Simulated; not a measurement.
# Bands, cutoff and cost in G0W0 for Cs3SrPb2Br9 (perovskite [001] superlattice) (P4/mmm)

Wanted: a G0W0 gap for Cs3SrPb2Br9 (perovskite [001] superlattice) (P4/mmm) that is converged in bands and cutoff, or an estimate of the limit.

Main program and level: unnamed code; G0W0 on PBEsol, plane waves, PAW.

The structure was built from a prototype and need not be the compound's stable phase.

### Step 1. The structure

The structure is tetragonal, space group P4/mmm (No. 123). The conventional cell has a = 5.887 Å, b = 5.887 Å, c = 17.645 Å, α = 90.00°, β = 90.00°, γ = 90.00°. Nearest to Cs lie 12 Br at 4.15 to 4.18 Å. Nearest to Br lie 1 Pb at 2.94 Å and 1 Sr at 2.95 Å and 4 Cs at 4.16 Å. Nearest to Pb lie 6 Br at 2.93 to 2.94 Å. Nearest to Br lie 2 Pb at 2.94 Å and 4 Cs at 4.15 to 4.16 Å. Cs has 12 Br at 4.16 Å nearest. Nearest to Br lie 2 Pb at 2.93 Å and 4 Cs at 4.16 Å. It derives from CsPbBr3. Farther neighbours and most contacts between anions are not listed.

The structure was relaxed with PBEsol. The runs that relaxed it are not among those shown. Spin-orbit coupling is left out unless a step names it. The default PAW set here is soft_2. Its files were made with PBE.

### Step 2. 275 empty bands, screening to 34 eV

Now the one-shot GW correction: screening in the RPA, then the self-energy of the levels asked for.

Input file input.yaml:

```yaml
crystal:
  lattice:
    - [5.8867338957, 0.0, 0.0]
    - [0.0, 5.8867338957, 0.0]
    - [0.0, 0.0, 17.644841437]
  atoms:
    - { symbol: Cs, position: [0.0, 0.0, 0.0841774905] }
    - { symbol: Br, position: [0.5, 0.5, 0.0832947202] }
    - { symbol: Pb, position: [0.5, 0.5, 0.2499212087] }
    - { symbol: Br, position: [0.5, 0.0, 0.2497771345] }
    - { symbol: Br, position: [0.0, 0.5, 0.2497771345] }
    - { symbol: Cs, position: [0.0, 0.0, 0.4160992945] }
    - { symbol: Br, position: [0.5, 0.5, 0.4160992945] }
    - { symbol: Pb, position: [0.5, 0.5, 0.5822773802] }
    - { symbol: Br, position: [0.5, 0.0, 0.5824214544] }
    - { symbol: Br, position: [0.0, 0.5, 0.5824214544] }
    - { symbol: Cs, position: [0.0, 0.0, 0.7480210985] }
    - { symbol: Br, position: [0.5, 0.5, 0.7489038688] }
    - { symbol: Sr, position: [0.5, 0.5, 0.9160992945] }
    - { symbol: Br, position: [0.5, 0.0, 0.9160992945] }
    - { symbol: Br, position: [0.0, 0.5, 0.9160992945] }
kpoints:
  mp_grid: { grid: [2, 2, 2] }
hamiltonian:
  xc: pbesol
scf:
  occupations: { method: fixed }
gw:
  n_empty_bands: 275
  ecut_chi: 34
  qp_bands: [v4, c4]
  qp_kpoints: band_edges
  screening: { model: contour_deformation }
```

Command:

```bash
> dft run input.yaml --threads 4 --pin off --max-ram 17510MiB --backend cpu --events-out ev --progress --plain --runs-dir out
```

Numbers of over 12 decimals in the logs are rounded to 6 here.

The log of the run:

```text
Engine: dft, aarch64-unknown-linux-gnu
Pseudopotentials: kind: paw
Pseudopotential: Cs, paw, valence charge 9, recommended cutoff 420 eV (normal), Cs.paw
Pseudopotential: Br, paw, valence charge 7, recommended cutoff 420 eV (normal), Br.paw
Pseudopotential: Pb, paw, valence charge 14, recommended cutoff 420 eV (normal), Pb.paw
Pseudopotential: Sr, paw, valence charge 10, recommended cutoff 420 eV (normal), Sr.paw
Functional definition: PBEsol
  exchange = pbesol_x
  correlation = pbesol_c
Crystal: 15 atoms, lattice volume = 611.458 Å³
Basis set: ecut = 420 eV, 11887 PW (Γ)
Bands: 79, of which v1, the nominal top of the filled ones, is band 64 counted from 1 (63 counted from 0)
Symmetry: 16 space group operations
Space group: P4/mmm (ITA 123), of the structure as read, at distance tolerance 8.5e-5 Å
k-points: 6 of 8
Non-local potential: Cs, projectors of the file, l = 0: 3, l = 1: 2, l = 2: 2, l = 3: 2
Non-local potential: Br, projectors of the file, l = 0: 2, l = 1: 2, l = 2: 2
Non-local potential: Pb, projectors of the file, l = 0: 2, l = 1: 2, l = 2: 2, l = 3: 2
Non-local potential: Sr, projectors of the file, l = 0: 3, l = 1: 2, l = 2: 2
PAW form: soft (Blöchl's): semilocal exchange-correlation on the pseudo side does not see the compensation charge
PAW frozen core: Cs, regenerated for the run's functional, and the local potential with it (the file was generated under x = pbe(κ = 0.804, μ = 0.219515), c = pbe(β = 0.066725))
PAW frozen core: Br, regenerated for the run's functional, and the local potential with it (the file was generated under x = pbe(κ = 0.804, μ = 0.219515), c = pbe(β = 0.066725))
PAW frozen core: Pb, regenerated for the run's functional, and the local potential with it (the file was generated under x = pbe(κ = 0.804, μ = 0.219515), c = pbe(β = 0.066725))
PAW frozen core: Sr, regenerated for the run's functional, and the local potential with it (the file was generated under x = pbe(κ = 0.804, μ = 0.219515), c = pbe(β = 0.066725))
PAW one-centre angular grid: Cs, 194 points (default); XC on 64 Gauss nodes
PAW one-centre angular grid: Br, 110 points (default); XC on 64 Gauss nodes
PAW one-centre angular grid: Pb, 590 points (default); XC on 64 Gauss nodes
PAW one-centre angular grid: Sr, 110 points (default); XC on 64 Gauss nodes
Initial density: superposition of atomic densities (neutral atoms: chi_scale 0, normalization atom), corrected by the library's trained network
Initial wavefunctions: pseudopotential atomic-orbital guess
Functional: x = pbesol(κ = 0.804, μ = 0.123457), c = pbesol(β = 0.046)
SCF iter   1: F=—  HF=-68409.334070 eV  |F-HF|=—  |Δ(HF+E_count)|=         —  Δρ=2.64e-3  dr2=4.57e-2  ethr=1.77e-3  ⟨swp⟩=5.2  Hψ=1877  notcnv=0  defer=74
preconditioner: auto → Resta (q_TF=auto, 2.102 Å⁻¹)  ε∞=2.7  [insulator: Δε(μ)=1.789 eV  Ē_g=12.667 eV  n_scr=90 (ndim 8)  ℏωp=16.4 eV  f_vac=0.043  ε∞_Penn≈2.7]
SCF iter   2: F=—  HF=-68409.323871 eV  |F-HF|=—  |Δ(HF+E_count)|=   1.02e-2  Δρ=1.30e-3  dr2=8.58e-3  ethr=3.57e-5  ⟨swp⟩=3.0  Hψ=749  notcnv=0  defer=78
SCF iter   3: F=—  HF=-68409.323072 eV  |F-HF|=—  |Δ(HF+E_count)|=   7.99e-4  Δρ=2.45e-4  dr2=4.86e-4  ethr=6.70e-6  ⟨swp⟩=2.7  Hψ=830  notcnv=0  defer=78
SCF iter   4: F=—  HF=-68409.323138 eV  |F-HF|=—  |Δ(HF+E_count)|=   6.63e-5  Δρ=6.75e-5  dr2=4.58e-5  ethr=3.80e-7  ⟨swp⟩=2.0  Hψ=788  notcnv=0  defer=77
SCF iter   5: F=—  HF=-68409.323162 eV  |F-HF|=—  |Δ(HF+E_count)|=   2.42e-5  Δρ=2.01e-5  dr2=4.39e-6  ethr=3.58e-8  ⟨swp⟩=2.0  Hψ=799  notcnv=0  defer=72
SCF iter   6: F=—  HF=-68409.323166 eV  |F-HF|=—  |Δ(HF+E_count)|=   3.40e-6  Δρ=6.33e-6  dr2=6.33e-7  ethr=3.43e-9  ⟨swp⟩=2.0  Hψ=773  notcnv=0  defer=72
SCF iter   7: F=-68409.323166 eV  HF=-68409.323166 eV  |F-HF|=2.69e-8  |Δ(HF+E_count)|=   1.13e-7  Δρ=2.34e-6  dr2=7.09e-8  ethr=7.81e-11  ⟨swp⟩=22.3  Hψ=3455  notcnv=0
SCF 1 converged in 7 iterations: F = -68409.323166 eV  dr2 = 7.09e-8
  greatest PAW one-centre occupation: 0.987 electrons in one spin orbital (limit 2), on the Sr atom at site 12 (counted from 0), in its partial waves of l = 0
NSCF: frozen V_eff on 6 k-points
G₀W₀ screening: q 1/6
[... further progress lines ...]
SCF converged after 7 iterations
Free energy (F): -68409.323166 eV
Harris-Foulkes:  -68409.323166 eV  (|F-HF|=2.69e-8)
Internal energy: -68409.323166 eV  (E = F + TS)
E sigma→0 (E₀):  -68409.323166 eV
Fermi energy:    3.343466 eV
--- Per-component energies (eV) ---
  E_band       = -748.782646
  E_kinetic    = 2451.530257
  E_local      = -7291.697076  (includes V_loc(G=0)·N_el)
  E_nonlocal   = 1636.787241
  E_hartree    = 2535.021840
  E_xc         = -3486.957636
  E_vxc        = -1745.813081  (∫ρ·V_xc dr)
  E_paw        = -57924.389375  (= ΣΔE_a)
  E_vpaw       = -869.639477  (= ΣTr[D̂ρ^β])
  E_aug_tail   = 0.000083  (compensation charges beyond the density's cutoff)
  E_ewald      = -6331.139994
  E_core_change = 1.521494  (= ΣΔE_core)
  E_smearing   = -0.000000  (= −TS)
  E_closure    = 0.000000  (closes the sum)
  Σ components = -68409.323166   (vs F -68409.323166, Δ=0.00e0)
--- Band table (eV; the first three rows and the last of 6) ---
  k-point 0: bands = [... 60 lower, 1.6063, 1.6814, 1.6814, 1.9043, 6.2719, 6.5693, 7.0546, 7.3537, ... 11 higher]
  k-point 1: bands = [... 60 lower, 1.6439, 1.6773, 1.6773, 1.6961, 6.5132, 6.7267, 6.8424, 7.0548, ... 11 higher]
  k-point 2: bands = [... 60 lower, 1.8161, 1.8388, 2.2654, 2.6551, 5.6451, 5.8937, 6.0709, 7.6309, ... 11 higher]
  k-point 5: bands = [... 60 lower, 1.9900, 1.9966, 2.9874, 3.2757, 5.1006, 5.1006, 5.3914, 5.3914, ... 11 higher]
--- G₀W₀: contour deformation, 6 samples at zero and on the imaginary axis and 1 off it, 8 q-points, 275 empty bands' worth ---
  eigenvalues of the whole cell's RPA ε∞ on this k-mesh (on a slab, of 1 + 4πα/V) = 3.6370, 8.1120, 8.1120; static W/v taken at q = 0 is -0.190415
  gw.qp_kpoints: band_edges: 6 of 6 stored k-points solved, in 1 pass; an edge of the gap read off the rows below is read off those points alone
    ik  band        ε_KS         Σx   Σc(E_QP)       V_xc       Z   E_QP_lin       E_QP  E_QP is
     0    61      1.6063   -19.1380     3.1255   -15.4566  0.7432     1.0395     1.0505  root
     0    62      1.6814   -19.6767     3.1372   -15.8849  0.7527     1.0115     1.0268  root
     0    63      1.6814   -19.6767     3.1372   -15.8849  0.7527     1.0115     1.0268  root
     0    64      1.9043   -19.4002     2.5120   -16.6610  0.7568     1.6757     1.6771  root
     0    65      6.2719    -5.6493    -3.1660    -9.4716  0.7971     6.9412     6.9280  root
     0    66      6.5693    -7.7171    -3.0550   -11.6789  0.7866     7.5044     7.4760  root
     0    67      7.0546    -5.0236    -3.6874    -9.7239  0.7848     8.1084     8.0675  root
     0    68      7.3537    -4.7313    -3.3462    -8.7438  0.7951     8.0352     8.0200  root
     1    61      1.6439   -19.1637     2.9813   -15.6746  0.7468     1.1270     1.1362  root
     1    62      1.6773   -19.6809     3.1339   -15.8828  0.7534     0.9973     1.0132  root
     1    63      1.6773   -19.6809     3.1339   -15.8828  0.7534     0.9973     1.0132  root
     1    64      1.6961   -19.0808     2.7235   -16.0279  0.7494     1.3634     1.3667  root
     1    65      6.5132    -4.6611    -3.2700    -8.4852  0.7986     7.0769     7.0673  root
     1    66      6.7267    -5.3500    -3.1637    -9.1527  0.7982     7.3781     7.3656  root
     1    67      6.8424    -8.6247    -3.0640   -12.6731  0.7785     7.8635     7.8268  root
     1    68      7.0548    -5.0241    -3.6878    -9.7249  0.7848     8.1088     8.0678  root
     2    61      1.8161   -19.2724     3.1408   -15.5286  0.7452     1.1999     1.2132  root
     2    62      1.8388   -19.3204     3.1901   -15.5675  0.7427     1.2648     1.2760  root
     2    63      2.2654   -19.8474     2.6440   -16.9665  0.7514     2.0268     2.0286  root
     2    64      2.6551   -19.5505     2.2605   -17.1971  0.7621     2.5620     2.5623  root
     2    65      5.6451    -8.7201    -3.1873   -12.9636  0.7723     6.7461     6.7013  root
     2    66      5.8937    -8.9111    -3.2607   -13.2619  0.7675     7.0362     6.9838  root
     2    67      6.0709    -9.0810    -2.9020   -12.9899  0.7827     7.1135     7.0777  root
     2    68      7.6309    -5.9499    -3.7858   -10.8083  0.7745     8.7527     8.7035  root
[...]
5    61      1.9900   -19.5202     3.2014   -15.7433  0.7439     1.4029     1.4146  root
     5    62      1.9966   -19.5449     3.2019   -15.7678  0.7441     1.4099     1.4216  root
     5    63      2.9874   -19.6744     2.2873   -17.3132  0.7606     2.9134     2.9136  root
     5    64      3.2757   -19.4291     2.0101   -17.4519  0.7670     3.3085     3.3085  root
     5    65      5.1006    -7.9440    -3.1437   -12.0593  0.7788     6.1068     6.0722  root
     5    66      5.1006    -7.9440    -3.1437   -12.0593  0.7788     6.1068     6.0722  root
     5    67      5.3914    -8.3925    -3.1854   -12.5943  0.7731     6.4499     6.4077  root
     5    68      5.3914    -8.3925    -3.1854   -12.5943  0.7731     6.4499     6.4077  root
```

It took 99 s on 4 threads of Arm Neoverse V2, shared host; peak memory 3 GiB.

In the SCF lines HF is the Harris–Foulkes energy and dr2 the Hartree energy of the density residual, in eV; the loop may stop once dr2 is under the threshold and the program's other checks hold. Hψ counts applications of the Hamiltonian.

This step gave:

| Property | Result |
| --- | --- |
| bands summed | 339 |
| RPA ε∞ on this mesh (eigenvalues) | 3.637, 8.112, 8.112 |
| plane waves in the screening matrix | 269 |
| q-points in the mesh | 8 |
| G0W0 gap on the mesh | 2.685 eV |
| k of the valence top | -0.5, -0.5, 0 |
| k of the conduction bottom | -0.5, -0.5, -0.5 |
| starting gap on the mesh | 1.757 eV |
| Z at the valence top | 0.7684 |
| Z at the conduction bottom | 0.7788 |
| least direct G0W0 gap on the computed points | 2.697 eV |

The gap on the mesh goes from 1.76 eV to 2.68 eV, a correction of +0.93 eV. Between the two edge states, bare exchange in place of the xc potential would open the gap by 6.06 eV, and correlation takes back 5.14 eV.

### Step 3. 1068 empty bands, screening to 84 eV

Another rung: the empty bands reach about as high as the screening cutoff, so the two stay in balance.

Edit input.yaml of step 2 so:

```diff
@@ -28,4 +28,4 @@
 gw:
-  n_empty_bands: 275
-  ecut_chi: 34
+  n_empty_bands: 1068
+  ecut_chi: 84.0
   qp_bands: [v4, c4]
```

The log of the run:

```text
[...]
Crystal: 15 atoms, lattice volume = 611.458 Å³
Basis set: ecut = 420 eV, 11887 PW (Γ)
Bands: 79, of which v1, the nominal top of the filled ones, is band 64 counted from 1 (63 counted from 0)
[... 1 set-up line left out ...]
[...]
k-points: 6 of 8
[...]
SCF iter   1: F=—  HF=-68409.334070 eV  |F-HF|=—  |Δ(HF+E_count)|=         —  Δρ=2.64e-3  dr2=4.57e-2  ethr=1.77e-3  ⟨swp⟩=5.2  Hψ=1877  notcnv=0  defer=74
[...]
SCF iter   7: F=-68409.323166 eV  HF=-68409.323166 eV  |F-HF|=2.69e-8  |Δ(HF+E_count)|=   1.13e-7  Δρ=2.34e-6  dr2=7.09e-8  ethr=7.81e-11  ⟨swp⟩=22.3  Hψ=3455  notcnv=0
SCF 1 converged in 7 iterations: F = -68409.323166 eV  dr2 = 7.09e-8
[...]
NSCF: frozen V_eff on 6 k-points
G₀W₀ screening: q 1/6
[... further progress lines ...]
SCF converged after 7 iterations
Free energy (F): -68409.323166 eV
[...]
Internal energy: -68409.323166 eV  (E = F + TS)
E sigma→0 (E₀):  -68409.323166 eV
Fermi energy:    3.343466 eV
[...]
--- Band table (eV; the first three rows and the last of 6) ---
  k-point 0: bands = [... 60 lower, 1.6063, 1.6814, 1.6814, 1.9043, 6.2719, 6.5693, 7.0546, 7.3537, ... 11 higher]
  k-point 1: bands = [... 60 lower, 1.6439, 1.6773, 1.6773, 1.6961, 6.5132, 6.7267, 6.8424, 7.0548, ... 11 higher]
  k-point 2: bands = [... 60 lower, 1.8161, 1.8388, 2.2654, 2.6551, 5.6451, 5.8937, 6.0709, 7.6309, ... 11 higher]
  k-point 5: bands = [... 60 lower, 1.9900, 1.9966, 2.9874, 3.2757, 5.1006, 5.1006, 5.3914, 5.3914, ... 11 higher]
[...]
bands read: the sum over 1132 bands ends inside a degenerate multiplet in 2 slots, whose members it reads at an even weight; the widest, k=1: bands 1132 to 1133 (counted from 1) at 1/2 each
[...]
0    61      1.6063   -19.1380     2.7622   -15.4566  0.7348     0.6533     0.6871  root
     0    62      1.6814   -19.6767     2.7619   -15.8849  0.7445     0.6077     0.6515  root
     0    63      1.6814   -19.6767     2.7619   -15.8849  0.7445     0.6077     0.6515  root
     0    64      1.9043   -19.4002     2.0634   -16.6610  0.7480     1.2137     1.2286  root
     0    65      6.2719    -5.6493    -3.3806    -9.4716  0.7948     6.7189     6.7135  root
     0    66      6.5693    -7.7171    -3.4013   -11.6789  0.7823     7.1388     7.1297  root
     0    67      7.0546    -5.0236    -3.9776    -9.7239  0.7818     7.7950     7.7773  root
     0    68      7.3537    -4.7313    -3.5486    -8.7438  0.7932     7.8241     7.8175  root
[...]
5    65      5.1006    -7.9440    -3.5000   -12.0593  0.7749     5.7273     5.7158  root
     5    66      5.1006    -7.9440    -3.5000   -12.0593  0.7749     5.7273     5.7158  root
     5    67      5.3914    -8.3925    -3.5616   -12.5943  0.7687     6.0451     6.0315  root
     5    68      5.3914    -8.3925    -3.5616   -12.5943  0.7687     6.0451     6.0315  root
```

The job ended after 18 min (4 threads; peak memory 12 GiB; 69 min of CPU time).

This step gave:

* bands summed: 1132
* RPA ε∞ on this mesh (eigenvalues): 3.594, 7.858, 7.858
* plane waves in the screening matrix: 1079
* q-points in the mesh: 8
* G0W0 gap on the mesh: 2.897 eV
* k of the valence top: -0.5, -0.5, 0
* k of the conduction bottom: -0.5, -0.5, -0.5
* starting gap on the mesh: 1.757 eV
* Z at the valence top: 0.7599
* Z at the conduction bottom: 0.7749
* least direct G0W0 gap on the computed points: 2.906 eV

Against the run with 2×2×2 mesh, 275 empty bands, screening to 34 eV, the gap moves by +0.21 eV.

### Step 4. The runs together

Times are wall times on 4 threads of Arm Neoverse V2, shared host, good to a factor of about two.

```csv
mesh,files,frequency,bands summed,cutoff (eV),start (eV),G0W0 (eV),time,host memory (GiB)
2×2×2,default PAW,contour deformation,339,34,1.757,2.685,99 s,3.0
2×2×2,default PAW,contour deformation,1132,84,1.757,2.897,18 min,12
```

The parts of the quasiparticle energy at the two band edges (eV; QP = start + Σx + Σc − Vxc):

```csv
run,edge,start,Σx,Σc,Vxc,Z,QP
339 bands,valence top,3.34,-19.52,1.99,-17.57,0.77,3.39
339 bands,conduction bottom,5.10,-7.94,-3.14,-12.06,0.78,6.07
1132 bands,valence top,3.34,-19.52,1.42,-17.57,0.76,2.82
1132 bands,conduction bottom,5.10,-7.94,-3.50,-12.06,0.77,5.72
```

### Step 5. Outcome

```json
{"339 bands, 34 eV": "2.685 eV", "1132 bands, 84 eV": "2.897 eV", "estimated limit in bands and cutoff": "2.99 eV", "mesh and start": "2×2×2, PBEsol"}
```

**Reading.** A line in one over the bands through the two rungs gives 2.99 eV, +0.09 eV from the top rung; with two points alone it is an unchecked estimate. The rungs stand 0.30 eV (339 bands) and 0.09 eV (1132 bands) from it. From 339 to 1132 bands the gap moves by +0.21 eV while the time grows 11-fold. Σc changes by −0.57 eV at the valence top and −0.36 eV at the conduction bottom, so the levels themselves move more than the gap between them. The 2×2×2 mesh is coarse for this cell (its supercell is 12 Å along the shortest edge). The RPA ε∞ on it, from the PBEsol start, is 3.59 and 7.86; such meshes misread the long-range screening, most where the gap is narrow. Where an edge is built on 6p states of lead, bismuth or thallium, scalar-relativistic gaps usually stand too wide, by a few tenths to over one eV. The many-body steps are scalar-relativistic: spin-orbit coupling is not in them.

[Paths, hosts, dates, memory and timing lines, banners, echoed tables and standing remarks are left out of the program output.]

[Logs are printed without paths, hosts, clocks, repeated set-up lines and the standing remarks that a program may print on its own settings, such as how far it seeks lower states.]

[Runs of the session that timed out or met a known fault of the program may be left out.]

[Cells called generated may have been cut or substituted from an entry of the Crystallography Open Database or the Materials Project.]

[Hosts, paths, dates, database ids (printed as entryN), source tags and the programs' standing remarks are cut or masked in the printed files.]
